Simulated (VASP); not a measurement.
# Band-edge properties of K2Pt (Fm-3m), part 7 of 8

The runs below take K2Pt at its given cell and follow the band edges through several levels. The start is a computed cell from the Materials Project.

VASP 6.6.1, plane waves and PAW; the level of theory is named at each step.

So far, least gap on mesh and path (eV): step 3 (bands on a dense mesh, PBEsol) 1.33; step 5 (bands with spin-orbit coupling, PBEsol, spin-orbit coupling) 0.915; step 8 (bands on the mesh of the strain series, PBEsol) 1.33; step 10 (bands of the strained cell, strain hydrostatic -0.5 %, PBEsol) 1.36.

## (12) Bands of the strained cell, strain hydrostatic 0.5 %

Level of this step: PBEsol; plane waves and PAW (K_sv, Pt) (VASP).

Input file INCAR:

```
SYSTEM = K2Pt
PREC = Accurate
ENCUT = 400
EDIFF = 1E-06
NELM = 100
ISMEAR = 0
SIGMA = 0.02
LREAL = .FALSE.
ALGO = Normal
GGA = PS
NBANDS = 27
LASPH = .TRUE.
LORBIT = 11
LWAVE = .FALSE.
LCHARG = .FALSE.
KPAR = 4
ISIF = 2
```

Input file POSCAR:

```
K2Pt
1.0
    0.0000000000      3.8003703150      3.8003703150
    3.8003703150      0.0000000000      3.8003703150
    3.8003703150      3.8003703150      0.0000000000
K Pt
2 1
Direct
    0.7500000000      0.7500000000      0.7500000000
    0.2500000000      0.2500000000      0.2500000000
    0.0000000000      0.0000000000      0.0000000000
```

Input file KPOINTS:

```
Automatic mesh
0
Gamma
6 6 6
0 0 0
```

Input file KPOINTS_OPT:

```
Line mode
16
Line-mode
Reciprocal
  0.00000000   0.00000000   0.00000000 GAMMA
  0.50000000   0.00000000   0.50000000 X

  0.50000000   0.00000000   0.50000000 X
  0.50000000   0.25000000   0.75000000 W

  0.50000000   0.25000000   0.75000000 W
  0.37500000   0.37500000   0.75000000 K

  0.37500000   0.37500000   0.75000000 K
  0.00000000   0.00000000   0.00000000 GAMMA

  0.00000000   0.00000000   0.00000000 GAMMA
  0.50000000   0.50000000   0.50000000 L

  0.50000000   0.50000000   0.50000000 L
  0.62500000   0.25000000   0.62500000 U

  0.62500000   0.25000000   0.62500000 U
  0.50000000   0.25000000   0.75000000 W

  0.50000000   0.25000000   0.75000000 W
  0.50000000   0.50000000   0.50000000 L

  0.50000000   0.50000000   0.50000000 L
  0.37500000   0.37500000   0.75000000 K

  0.62500000   0.25000000   0.62500000 U
  0.50000000   0.00000000   0.50000000 X
```

The projector-augmented-wave data sets are K_sv and Pt (PBE family, release 64).

Run with:

```console
> mpirun -np 4 vasp_std
```

The log of the run:

```text
[... set-up lines as in an earlier step ...]
 entering main loop
       N       E                     dE             d eps       ncg     rms          rms(c)
DAV:   1     0.160677276112E+03    0.16068E+03   -0.10606E+04   880   0.735E+02
DAV:   2     0.581491949285E+00   -0.16010E+03   -0.15107E+03  1027   0.239E+02
DAV:   3    -0.917825703002E+01   -0.97597E+01   -0.96959E+01  1557   0.437E+01
DAV:   4    -0.939540983413E+01   -0.21715E+00   -0.21695E+00  1136   0.580E+00
[...]
DAV:  12    -0.876535931279E+01   -0.39626E-04   -0.52223E-05  1154   0.258E-02    0.135E-02
DAV:  13    -0.876536875606E+01   -0.94433E-05   -0.19429E-05   936   0.138E-02    0.368E-03
DAV:  14    -0.876536854552E+01    0.21054E-06   -0.23490E-06  1088   0.522E-03
   1 F= -.87653685E+01 E0= -.87653685E+01  d E =-.407843E-16
 Start KPOINTS_OPT (optional k-point list driver)
k-point batch [1-16\160]
       N       E                     dE             ncg
DAV:   1    -0.178622881767E+04   -0.73569E+04      896
DAV:   2    -0.423076087717E+04   -0.24445E+04      989
DAV:   3    -0.439041928818E+04   -0.15966E+03     1578
DAV:   4    -0.439573133424E+04   -0.53120E+01     1151
DAV:   5    -0.439597580815E+04   -0.24447E+00     1349
DAV:   6    -0.439597808661E+04   -0.22785E-02     1141
DAV:   7    -0.439597816763E+04   -0.81018E-04     1413
DAV:   8    -0.439597816867E+04   -0.10347E-05      946
DAV:   9    -0.439597816873E+04   -0.63586E-07      773
[...]
k-point batch [145-160\160]
       N       E                     dE             ncg
DAV:   1    -0.167826324798E+04   -0.12462E+05      888
DAV:   2    -0.421439314181E+04   -0.25361E+04     1040
DAV:   3    -0.436995385707E+04   -0.15556E+03     1632
DAV:   4    -0.437302155172E+04   -0.30677E+01     1088
DAV:   5    -0.437313816350E+04   -0.11661E+00     1352
DAV:   6    -0.437313896667E+04   -0.80317E-03     1136
DAV:   7    -0.437313899157E+04   -0.24898E-04     1352
DAV:   8    -0.437313899190E+04   -0.33319E-06      848
```

Elapsed: 2.4 min, on 4 MPI ranks of AMD EPYC 7571, shared host; peak memory 0.85 GiB.

From OUTCAR (step 12):

```text
  Total       -0.4906147     -0.4906147     -0.4906147      0.0000000      0.0000000      0.0000000
  in kB       -7.1605002     -7.1605002     -7.1605002      0.0000000      0.0000000      0.0000000
  external PRESSURE =      -7.1605002 kB  Pullay stress =       0.0000000 kB

 POSITION                                       TOTAL-FORCE (eV/Angst)
 -----------------------------------------------------------------------------------
      5.70056      5.70056      5.70056         0.000000      0.000000      0.000000
      1.90019      1.90019      1.90019        -0.000000     -0.000000     -0.000000
      0.00000      0.00000      0.00000         0.000000      0.000000     -0.000000
 -----------------------------------------------------------------------------------
    total drift:                                0.000000      0.000000      0.000000

  FREE ENERGIE OF THE ION-ELECTRON SYSTEM (eV)
  ---------------------------------------------------
  free  energy   TOTEN  =        -8.7653685455 eV

  energy  without entropy=       -8.7653685455  energy(sigma->0) =       -8.76536855

[... 2 parts as in an earlier step ...]

[... 1 further part left out ...]
[key lines of the parts left out:]
E-fermi :   0.3360
```

The electronic bands at the labelled points (eV, zero at the valence-band top; v1 is the highest filled band, c1 the lowest empty one):

```tsv
point	v4	v3	v2	v1	c1	c2	c3	c4
Γ	-0.19	-0.07	-0.07	-0.07	3.49	3.49	3.49	5.43
0.47 of the way	-0.17	-0.11	-0.06	-0.06	2.33	3.75	3.75	5.19
X	-0.33	-0.06	-0.06	0.00	1.54	3.71	4.09	4.09
0.47 of the way	-0.31	-0.11	-0.06	-0.02	1.79	3.36	3.55	4.58
W	-0.23	-0.23	-0.06	-0.05	2.56	2.56	3.14	5.03
0.47 of the way	-0.26	-0.18	-0.06	-0.06	2.22	2.72	3.50	4.86
K	-0.26	-0.14	-0.07	-0.05	2.07	2.69	4.15	4.37
0.53 of the way	-0.16	-0.15	-0.08	-0.07	2.26	3.52	3.88	5.61
Γ	-0.19	-0.07	-0.07	-0.07	3.49	3.49	3.49	5.43
0.53 of the way	-0.17	-0.13	-0.07	-0.07	2.17	3.81	3.81	5.85
L	-0.15	-0.14	-0.07	-0.07	1.31	4.11	4.11	6.03
0.47 of the way	-0.17	-0.14	-0.12	-0.07	1.63	3.41	4.13	4.99
U	-0.26	-0.14	-0.07	-0.05	2.07	2.69	4.15	4.37
0.53 of the way	-0.26	-0.18	-0.06	-0.06	2.22	2.72	3.50	4.86
W	-0.23	-0.23	-0.06	-0.05	2.56	2.56	3.14	5.03
0.47 of the way	-0.17	-0.17	-0.10	-0.06	1.83	3.15	3.91	4.94
L	-0.15	-0.14	-0.07	-0.07	1.31	4.11	4.11	6.03
0.47 of the way	-0.17	-0.14	-0.12	-0.07	1.63	3.41	4.13	4.99
K	-0.26	-0.14	-0.07	-0.05	2.07	2.69	4.15	4.37
jump to U	-0.26	-0.14	-0.07	-0.05	2.07	2.69	4.15	4.37
0.53 of the way	-0.32	-0.08	-0.06	-0.01	1.67	3.37	4.10	4.18
X	-0.33	-0.06	-0.06	0.00	1.54	3.71	4.09	4.09
```

Of the projections kept (K, Pt), the largest for each band there; the rest of the weight can lie on other orbitals:

```tsv
point	v4	v3	v2	v1	c1	c2	c3	c4
Γ	Pt 0.99	Pt 0.98	Pt 0.98	Pt 0.98	K 0.53	K 0.53	K 0.53	Pt 0.95
X	Pt 0.98	Pt 0.98	Pt 0.98	Pt 1.00	Pt 0.51	Pt 0.65	Pt 0.62	Pt 0.62
W	Pt 0.98	Pt 0.98	Pt 1.00	Pt 0.98	Pt 0.60	Pt 0.60	Pt 0.67	K 0.52
K	Pt 0.98	Pt 0.98	Pt 0.98	Pt 1.00	Pt 0.58	Pt 0.66	Pt 0.59	Pt 0.51
Γ	Pt 0.99	Pt 0.98	Pt 0.98	Pt 0.98	K 0.53	K 0.53	K 0.53	Pt 0.95
L	Pt 0.99	Pt 0.98	Pt 0.98	Pt 0.98	K 0.54	Pt 0.52	Pt 0.52	K 0.78
```

Between step 8 and this run (strain hydrostatic 0.5 %) the value for the least gap on mesh and path moves from 1.33 eV to 1.31 eV.

## (13) Strained cell, atoms relaxed, strain along x -0.5 %

Changes to INCAR since step 12:

```diff
@@ -10,3 +10,3 @@
 GGA = PS
-NBANDS = 27
+NBANDS = 20
 LASPH = .TRUE.
@@ -16,2 +16,5 @@
 KPAR = 4
+IBRION = 2
+NSW = 30
 ISIF = 2
+EDIFFG = -0.003
```

Input file POSCAR:

```
K2Pt
1.0
    0.0000000000      3.7814630000      3.7814630000
    3.7625556850      0.0000000000      3.7814630000
    3.7625556850      3.7814630000      0.0000000000
K Pt
2 1
Direct
    0.7500000000      0.7500000000      0.7500000000
    0.2500000000      0.2500000000      0.2500000000
    0.0000000000      0.0000000000      0.0000000000
```

KPOINTS is that of step 12.

Run with:

```console
> mpirun -np 4 vasp_std
```

The log of the run:

```text
[... set-up lines as in an earlier step ...]
 entering main loop
       N       E                     dE             d eps       ncg     rms          rms(c)
DAV:   1     0.161850204434E+03    0.16185E+03   -0.11294E+04  1208   0.998E+02
DAV:   2     0.128593188854E+01   -0.16056E+03   -0.15341E+03  1504   0.291E+02
DAV:   3    -0.904300654446E+01   -0.10329E+02   -0.10277E+02  1980   0.588E+01
DAV:   4    -0.938857860836E+01   -0.34557E+00   -0.34522E+00  1668   0.968E+00
[...]
DAV:  12    -0.877259045139E+01   -0.24917E-04   -0.96819E-05  1676   0.404E-02    0.121E-02
DAV:  13    -0.877259540404E+01   -0.49527E-05   -0.33227E-05  1172   0.247E-02    0.627E-03
DAV:  14    -0.877259481995E+01    0.58409E-06   -0.33330E-06  1308   0.762E-03
   1 F= -.87725948E+01 E0= -.87725948E+01  d E =-.877259E+01
[...]
reached required accuracy - stopping structural energy minimisation
```

Elapsed: 40 s, on 4 MPI ranks; peak memory 0.81 GiB.

OUTCAR, selected parts (step 13):

```text
  Total       -0.2446915     -0.3122936     -0.3122936      0.0000000      0.0000000     -0.0000000
  in kB       -3.6433165     -4.6498722     -4.6498722      0.0000000      0.0000000     -0.0000000
  external PRESSURE =      -4.3143536 kB  Pullay stress =       0.0000000 kB

 POSITION                                       TOTAL-FORCE (eV/Angst)
 -----------------------------------------------------------------------------------
      5.64383      5.67219      5.67219         0.000000      0.000000      0.000000
      1.88128      1.89073      1.89073        -0.000000     -0.000000     -0.000000
      0.00000      0.00000      0.00000         0.000000     -0.000000      0.000000
 -----------------------------------------------------------------------------------
    total drift:                                0.000000      0.000000      0.000000

  FREE ENERGIE OF THE ION-ELECTRON SYSTEM (eV)
  ---------------------------------------------------
  free  energy   TOTEN  =        -8.7725948199 eV

  energy  without entropy=       -8.7725948199  energy(sigma->0) =       -8.77259482

[... 1 part as in an earlier step ...]

[... 3 further parts left out ...]
[key lines of the parts left out:]
E-fermi :   0.4503
```

The run keeps the 16 symmetry operations of its start, so it cannot find a distortion of lower symmetry.

The forces vanish from the start, and no atom moves.

## (14) Bands of the strained cell, strain along x -0.5 %

Changes to INCAR since step 13:

```diff
@@ -10,3 +10,3 @@
 GGA = PS
-NBANDS = 20
+NBANDS = 27
 LASPH = .TRUE.
@@ -16,5 +16,2 @@
 KPAR = 4
-IBRION = 2
-NSW = 30
 ISIF = 2
-EDIFFG = -0.003
```

POSCAR is that of step 13.

KPOINTS is that of step 13.

Input file KPOINTS_OPT:

```
Line mode
16
Line-mode
Reciprocal
  0.00000000   0.00000000   0.00000000 GAMMA
  0.50000000   0.00000000   0.50000000 X

  0.50000000   0.00000000   0.50000000 X
  0.75251888   0.25251888   0.50000000 Y

  0.75251888   0.25251888   0.50000000 Y
  0.75251888   0.37625944   0.37625944 S

  0.75251888   0.37625944   0.37625944 S
  0.00000000   0.00000000   0.00000000 GAMMA

  0.00000000   0.00000000   0.00000000 GAMMA
  0.00000000  -0.50000000  -0.50000000 Z

  0.00000000  -0.50000000  -0.50000000 Z
  0.24748112  -0.37625944  -0.37625944 S1

  0.24748112  -0.37625944  -0.37625944 S1
  0.50000000   0.00000000   0.00000000 N

  0.50000000   0.00000000   0.00000000 N
  0.50000000  -0.25000000   0.25000000 P

  0.50000000  -0.25000000   0.25000000 P
  0.24748112  -0.50000000  -0.25251888 Y1

  0.24748112  -0.50000000  -0.25251888 Y1
  0.00000000  -0.50000000  -0.50000000 Z

  0.50000000   0.00000000   0.50000000 X
  0.50000000  -0.25000000   0.25000000 P
```

Run with:

```console
> mpirun -np 4 vasp_std
```

The log of the run:

```text
[... set-up lines as in an earlier step ...]
 entering main loop
       N       E                     dE             d eps       ncg     rms          rms(c)
DAV:   1     0.157181634200E+03    0.15718E+03   -0.10698E+04  1684   0.736E+02
DAV:   2     0.378391662343E+00   -0.15680E+03   -0.14821E+03  1932   0.238E+02
DAV:   3    -0.918207647773E+01   -0.95605E+01   -0.94986E+01  2936   0.428E+01
DAV:   4    -0.939166822182E+01   -0.20959E+00   -0.20943E+00  2136   0.567E+00
[...]
DAV:  12    -0.877258628234E+01   -0.35599E-04   -0.42008E-05  2274   0.234E-02    0.133E-02
DAV:  13    -0.877259484006E+01   -0.85577E-05   -0.16160E-05  1766   0.125E-02    0.309E-03
DAV:  14    -0.877259473927E+01    0.10079E-06   -0.14110E-06  2032   0.408E-03
   1 F= -.87725947E+01 E0= -.87725947E+01  d E =-.334728E-11
 Start KPOINTS_OPT (optional k-point list driver)
k-point batch [1-30\176]
       N       E                     dE             ncg
DAV:   1    -0.320801647144E+04   -0.18066E+05     1660
DAV:   2    -0.785883718964E+04   -0.46508E+04     1878
DAV:   3    -0.814494679079E+04   -0.28611E+03     2957
DAV:   4    -0.815345651752E+04   -0.85097E+01     2162
DAV:   5    -0.815377966884E+04   -0.32315E+00     2493
DAV:   6    -0.815378209886E+04   -0.24300E-02     2154
DAV:   7    -0.815378216281E+04   -0.63955E-04     2475
DAV:   8    -0.815378216379E+04   -0.97718E-06     1698
[...]
k-point batch [151-176\176]
       N       E                     dE             ncg
DAV:   1    -0.668412806058E+02   -0.20343E+05     1428
DAV:   2    -0.412884342716E+04   -0.40620E+04     1612
DAV:   3    -0.437344086659E+04   -0.24460E+03     2648
DAV:   4    -0.437832919504E+04   -0.48883E+01     1752
DAV:   5    -0.437852391357E+04   -0.19472E+00     2208
DAV:   6    -0.437852521032E+04   -0.12968E-02     1784
DAV:   7    -0.437852524672E+04   -0.36395E-04     2208
DAV:   8    -0.437852524721E+04   -0.48922E-06     1392
```

Elapsed: 2.6 min, on 4 MPI ranks; peak memory 0.99 GiB.

From OUTCAR (step 14):

```text
  Total       -0.2429200     -0.3105178     -0.3105178      0.0000000      0.0000000      0.0000000
  in kB       -3.6169395     -4.6234317     -4.6234317      0.0000000      0.0000000      0.0000000
  external PRESSURE =      -4.2879343 kB  Pullay stress =       0.0000000 kB

 POSITION                                       TOTAL-FORCE (eV/Angst)
 -----------------------------------------------------------------------------------
      5.64383      5.67219      5.67219         0.000000      0.000000      0.000000
      1.88128      1.89073      1.89073        -0.000000     -0.000000     -0.000000
      0.00000      0.00000      0.00000        -0.000000      0.000000     -0.000000
 -----------------------------------------------------------------------------------
    total drift:                                0.000000      0.000000      0.000000

  FREE ENERGIE OF THE ION-ELECTRON SYSTEM (eV)
  ---------------------------------------------------
  free  energy   TOTEN  =        -8.7725947393 eV

  energy  without entropy=       -8.7725947393  energy(sigma->0) =       -8.77259474

[... 1 part as in an earlier step ...]

[... 2 further parts left out ...]
[key lines of the parts left out:]
E-fermi :   0.3639
```

The electronic bands at the labelled points (eV, zero at the valence-band top; v1 is the highest filled band, c1 the lowest empty one):

```tsv
point	v4	v3	v2	v1	c1	c2	c3	c4
Γ	-0.20	-0.06	-0.06	-0.06	3.50	3.50	3.52	5.53
0.47 of the way	-0.17	-0.11	-0.06	-0.06	2.36	3.80	3.81	5.25
X	-0.34	-0.06	-0.06	0.00	1.57	3.75	4.17	4.18
0.53 of the way	-0.31	-0.13	-0.05	-0.03	1.90	3.37	3.50	4.73
Y	-0.24	-0.23	-0.06	-0.05	2.60	2.62	3.20	5.07
0.53 of the way	-0.26	-0.17	-0.06	-0.06	2.23	2.78	3.64	4.84
S	-0.27	-0.14	-0.06	-0.05	2.12	2.76	4.20	4.41
0.47 of the way	-0.16	-0.16	-0.08	-0.07	2.17	3.48	4.00	5.52
Γ	-0.20	-0.06	-0.06	-0.06	3.50	3.50	3.52	5.53
0.53 of the way	-0.20	-0.10	-0.06	-0.06	2.20	3.86	3.86	5.02
Z	-0.34	-0.05	-0.05	0.00	1.59	3.76	4.15	4.15
0.53 of the way	-0.32	-0.09	-0.06	-0.02	1.75	3.35	4.17	4.25
S1	-0.27	-0.14	-0.06	-0.05	2.12	2.76	4.20	4.41
0.53 of the way	-0.17	-0.14	-0.12	-0.07	1.67	3.48	4.18	5.04
N	-0.15	-0.14	-0.07	-0.07	1.34	4.15	4.17	6.10
0.47 of the way	-0.17	-0.16	-0.11	-0.07	1.76	3.35	4.06	5.05
P	-0.24	-0.24	-0.06	-0.06	2.61	2.61	3.19	5.11
0.47 of the way	-0.27	-0.15	-0.07	-0.05	2.12	2.74	4.19	4.47
Y1	-0.24	-0.23	-0.06	-0.05	2.60	2.62	3.20	5.07
0.47 of the way	-0.31	-0.13	-0.05	-0.03	1.91	3.37	3.50	4.71
Z	-0.34	-0.05	-0.05	0.00	1.59	3.76	4.15	4.15
jump to X	-0.34	-0.06	-0.06	0.00	1.57	3.75	4.17	4.18
0.47 of the way	-0.31	-0.12	-0.06	-0.02	1.83	3.41	3.63	4.66
P	-0.24	-0.24	-0.06	-0.06	2.61	2.61	3.19	5.11
```

Of the projections kept (K, Pt), the largest for each band there; the rest of the weight can lie on other orbitals:

```tsv
point	v4	v3	v2	v1	c1	c2	c3	c4
Γ	Pt 0.99	Pt 0.98	Pt 0.98	Pt 0.98	K 0.53	K 0.53	K 0.53	Pt 0.95
X	Pt 0.98	Pt 0.98	Pt 0.98	Pt 1.00	Pt 0.51	Pt 0.64	Pt 0.62	Pt 0.61
Y	Pt 0.98	Pt 0.98	Pt 1.00	Pt 0.98	Pt 0.60	Pt 0.59	Pt 0.67	K 0.52
S	Pt 0.98	Pt 0.98	Pt 0.98	Pt 1.00	Pt 0.58	Pt 0.65	Pt 0.59	Pt 0.51
Γ	Pt 0.99	Pt 0.98	Pt 0.98	Pt 0.98	K 0.53	K 0.53	K 0.53	Pt 0.95
Z	Pt 0.98	Pt 0.98	Pt 0.98	Pt 1.00	Pt 0.51	Pt 0.64	Pt 0.61	Pt 0.61
```

For the least gap on mesh and path, step 8 gave 1.33 eV; this run, with strain along x -0.5 %, gives 1.34 eV.

## (15) Strained cell, atoms relaxed, strain along x 0.5 %

Changes to INCAR since step 14:

```diff
@@ -10,3 +10,3 @@
 GGA = PS
-NBANDS = 27
+NBANDS = 20
 LASPH = .TRUE.
@@ -16,2 +16,5 @@
 KPAR = 4
+IBRION = 2
+NSW = 30
 ISIF = 2
+EDIFFG = -0.003
```

Input file POSCAR:

```
K2Pt
1.0
    0.0000000000      3.7814630000      3.7814630000
    3.8003703150      0.0000000000      3.7814630000
    3.8003703150      3.7814630000      0.0000000000
K Pt
2 1
Direct
    0.7500000000      0.7500000000      0.7500000000
    0.2500000000      0.2500000000      0.2500000000
    0.0000000000      0.0000000000      0.0000000000
```

KPOINTS is that of step 14.

Run with:

```console
> mpirun -np 4 vasp_std
```

The log of the run:

```text
[... set-up lines as in an earlier step ...]
 entering main loop
       N       E                     dE             d eps       ncg     rms          rms(c)
DAV:   1     0.156245163433E+03    0.15625E+03   -0.11182E+04  1240   0.990E+02
DAV:   2     0.116615902463E+01   -0.15508E+03   -0.14889E+03  1464   0.290E+02
DAV:   3    -0.897905132264E+01   -0.10145E+02   -0.10086E+02  1972   0.579E+01
DAV:   4    -0.939093229055E+01   -0.41188E+00   -0.41141E+00  1712   0.995E+00
[...]
DAV:  12    -0.876942738489E+01   -0.25242E-04   -0.11147E-04  1596   0.426E-02    0.126E-02
DAV:  13    -0.876943273453E+01   -0.53496E-05   -0.41817E-05  1200   0.271E-02    0.721E-03
DAV:  14    -0.876943183689E+01    0.89764E-06   -0.43708E-06  1308   0.864E-03
   1 F= -.87694318E+01 E0= -.87694318E+01  d E =-.876943E+01
[...]
reached required accuracy - stopping structural energy minimisation
```

Wall time 34 s (4 MPI ranks); peak memory 0.82 GiB; 2.2 min of CPU time.

From OUTCAR (step 15):

```text
  Total       -0.4390007     -0.3707410     -0.3707410      0.0000000      0.0000000      0.0000000
  in kB       -6.4714282     -5.4651941     -5.4651941      0.0000000      0.0000000      0.0000000
  external PRESSURE =      -5.8006054 kB  Pullay stress =       0.0000000 kB

 POSITION                                       TOTAL-FORCE (eV/Angst)
 -----------------------------------------------------------------------------------
      5.70056      5.67219      5.67219        -0.000000      0.000000      0.000000
      1.90019      1.89073      1.89073         0.000000      0.000000     -0.000000
      0.00000      0.00000      0.00000        -0.000000     -0.000000      0.000000
 -----------------------------------------------------------------------------------
    total drift:                                0.000000      0.000000      0.000000

  FREE ENERGIE OF THE ION-ELECTRON SYSTEM (eV)
  ---------------------------------------------------
  free  energy   TOTEN  =        -8.7694318369 eV

  energy  without entropy=       -8.7694318369  energy(sigma->0) =       -8.76943184

[... 2 parts as in an earlier step ...]

[... 2 further parts left out ...]
[key lines of the parts left out:]
E-fermi :   0.3954
```

The forces vanish from the start, and no atom moves.

(Continued in part 8 of 8.)

[Lines on the potential files, build, host, timing and source positions are cut from VASP's logs without a mark.]

[Logs are printed without paths, hosts, clocks, repeated set-up lines and the standing remarks that a program may print on its own settings, such as how far it seeks lower states.]

[Hosts, paths, dates, database ids (printed as entryN), source tags and the programs' standing remarks are cut or masked in the printed files.]

[In band tables of VASP the shares of atoms and orbitals are scaled to a sum of 1 inside the atoms' spheres.]

[Gaps and slopes under strain along one axis are those of the sampled path and mesh points; where strain splits equal valleys, another of them can be the edge.]
